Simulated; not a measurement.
Run on NaTl (P1, 4 atoms in the cell): relaxation of the atoms.

Method of the run: PBEsol, default PAW files made with PBE (plane waves).

The change in words: atoms moved at random; scf.convergence.dr2_threshold: default (1e-07 eV) → 0.001 eV; relax: default → atoms; relax.f_tol: default → 0.03 eV/Å. Reference geometry:
```yaml
crystal:
  lattice:
    - [0.00000, 3.65970, 3.65970]
    - [3.65970, 0.00000, 3.65970]
    - [3.65970, 3.65970, 0.00000]
  atoms:
    - { symbol: Na, position: [0.50000, 0.50000, 0.50000] }
    - { symbol: Na, position: [0.75000, 0.75000, 0.75000] }
    - { symbol: Tl, position: [0.00000, 0.00000, 0.00000] }
    - { symbol: Tl, position: [0.25000, 0.25000, 0.25000] }
```

Reference input (self-consistent single point, DFT, PBEsol, plane waves, default PAW files made with PBE): basis.ecutwfc = 420 eV; kpoints.mp_grid.grid = 6 6 6; hamiltonian.xc = pbesol; hamiltonian.pseudopotentials = {kind: paw} (the program's default PAW files); scf.occupations.method = cold; scf.occupations.width = 0.1 eV. This run's input differs from it in these lines:

Input for the program:
```diff
@@ -7,6 +7,6 @@
   atoms:
-    - { symbol: Na, position: [0.500000, 0.500000, 0.500000] }
-    - { symbol: Na, position: [0.750000, 0.750000, 0.750000] }
-    - { symbol: Tl, position: [0.000000, 0.000000, 0.000000] }
-    - { symbol: Tl, position: [0.250000, 0.250000, 0.250000] }
+    - { symbol: Na, position: [0.512655, 0.496659, 0.500656] }
+    - { symbol: Na, position: [0.733732, 0.753138, 0.756811] }
+    - { symbol: Tl, position: [0.013350, 0.002722, -0.004422] }
+    - { symbol: Tl, position: [0.240264, 0.247480, 0.246954] }
 basis:
@@ -20,2 +20,5 @@
   occupations: { method: cold, width: 0.1 eV }
+  convergence: { dr2_threshold: 1.0e-03 eV }
+relax:
+  f_tol: 0.03
 output:
```

The program printed (abridged):

```
   [... SCF lines of the steps left out ...]
relax step   1: F+E_penalty+E_count = -25543.53311684 eV  Δ(F+E_penalty+E_count) = +0.000e0 eV  max|allowed force component| = 3.031e-1 eV/Å  Δτ_max = 0.0000 Å  (3 SCF iters, accepted)
relax step   2: F+E_penalty+E_count = -25543.56832754 eV  Δ(F+E_penalty+E_count) = -3.521e-2 eV  max|allowed force component| = 4.484e-2 eV/Å  Δτ_max = 0.0779 Å  (3 SCF iters, accepted)
relax step   3: F+E_penalty+E_count = -25543.57037065 eV  Δ(F+E_penalty+E_count) = -2.043e-3 eV  max|allowed force component| = 8.297e-3 eV/Å  Δτ_max = 0.0280 Å  (2 SCF iters, accepted)
solved again in the potential of the output density, not every published eigenvalue holds within its bar: 13 eigenvalues moved, the lowest at band 23 …
Stability not checked (fill_not_monotonic)
Free energy (F): -25543.570371 eV
Internal energy: -25543.573110 eV  (E = F + TS)
E sigma→0 (E₀):  -25543.571284 eV
Entropy (-TS):   0.002739 eV (0.685 meV/atom)
Fermi energy:    8.192139 eV
--- Forces (eV/Å), atoms counted from 1 ---
  atom   1  Na     0.00173293    -0.00849786    -0.00615563
   [... lines left out ...]
  atoms:
    - { symbol: Na, position: [0.5002938071738428, 0.49993611891618445, 0.49997485043243295] }
    - { symbol: Na, position: [0.749667757046661, 0.750062997906495, 0.7500949757497959] }
    - { symbol: Tl, position: [-7.202754774092736e-5, -4.9465679750942195e-6, -1.4566489622543107e-5] }
    - { symbol: Tl, position: [0.25011146332723677, 0.2500048297452958, 0.2499437403073938] }
```

The run converged. 

Summary of the result:
Free energy E − TS (on the zero of these files): -25543.5704 eV
Fermi level (on the code's own zero): 8.19 eV
Pressure: 1.74 GPa
Largest force (vector length): 0.012 eV/Å
Relaxation steps: 3

The starting cell comes from a database of computed structures (which also holds hypothetical and non-ambient phases and stackings), without a prior relaxation at this level. Its lattice was rescaled by a random factor within 2.5 % of one. For this run, on top of that: atoms moved at random. The program's pressure includes its estimate of the finite-basis (Pulay) stress.

Cost on one core of a shared machine: roughly 60 s.
